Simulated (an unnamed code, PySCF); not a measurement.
Bond stretch in Al₂, triplet.

ROCCSDT(Q) = CCSDT(Q)/B on ROHF/cc-pVTZ, frozen core in the unnamed code; UKS-B3LYP/6-31G* = unrestricted B3LYP/6-31G*, spherical d (PySCF 2.14.0); ROCCSD = CCSD on ROHF/cc-pVTZ, frozen core (unnamed code); NEVPT4(SD) = FIC NEVPT4(SD) on CASSCF(6,8)/cc-pVTZ, frozen core in the unnamed code; NEVPT2 = SC NEVPT2 on CASSCF(6,8)/cc-pVTZ, frozen core in the unnamed code.

Energies are in eV, each relative to the lowest point of its own curve near equilibrium.

| R / Å | ROCCSDT(Q) | UKS-B3LYP/6-31G* | ROCCSD | NEVPT4(SD) | NEVPT2 |
|---|---|---|---|---|---|
| 2.59 | 0.045 | 0.058 | 0.044 | 0.047 | 0.058 |
| 2.63 | 0.022 | 0.032 | 0.021 | 0.023 | 0.031 |
| 2.73 | 0.000 | 0.000 | 0.000 | 0.000 | 0.000 |
| 2.81 | 0.012 | 0.002 | 0.012 | 0.011 | 0.005 |
| 2.92 | 0.058 | [?] | 0.060 | 0.056 | 0.043 |
| 3.04 | 0.136 | [?] | 0.140 | 0.132 | [?] |
| 3.16 | 0.231 | 0.170 | 0.239 | 0.226 | [?] |
| 3.39 | 0.433 | [?] | 0.455 | 0.425 | 0.394 |
| 3.67 | 0.670 | [?] | 0.726 | 0.659 | 0.627 |
| 4.16 | 0.997 | 0.888 | 1.019 | 0.975 | 0.950 |
| 4.51 | 1.156 | 1.077 | 1.117 | 1.120 | 1.100 |
| 4.88 | 1.263 | 1.187 | 1.173 | — | — |
| 5.43 | 1.339 | 1.263 | 1.215 | — | — |
| 6.01 | 1.370 | 1.296 | 1.236 | — | — |
| 6.83 | 1.385 | 1.313 | 1.248 | — | — |
| 7.43 | 1.390 | 1.317 | 1.253 | — | — |
| 8.29 | 1.393 | 1.320 | 1.256 | — | — |

Problem. Complete the blanks.

Solution. 
- 2.92, UKS-B3LYP/6-31G*: 0.033
- 3.04, UKS-B3LYP/6-31G*: 0.093
- 3.04, NEVPT2: 0.113
- 3.16, NEVPT2: 0.201
- 3.39, UKS-B3LYP/6-31G*: 0.340
- 3.67, UKS-B3LYP/6-31G*: 0.552

A dash means that the run gave no value there, or that the column was ended at a point which the program doubted or which failed a test of continuity chosen for this set; such a test can also cut sound points.

The scan ran from 2.17 to 8.29 Å; beyond the distances shown full CI changes its symmetry label. The T1 diagnostic of CCSD on the restricted reference of ROCCSDT(Q), ROCCSD exceeds 0.045 at 3.67 Å.
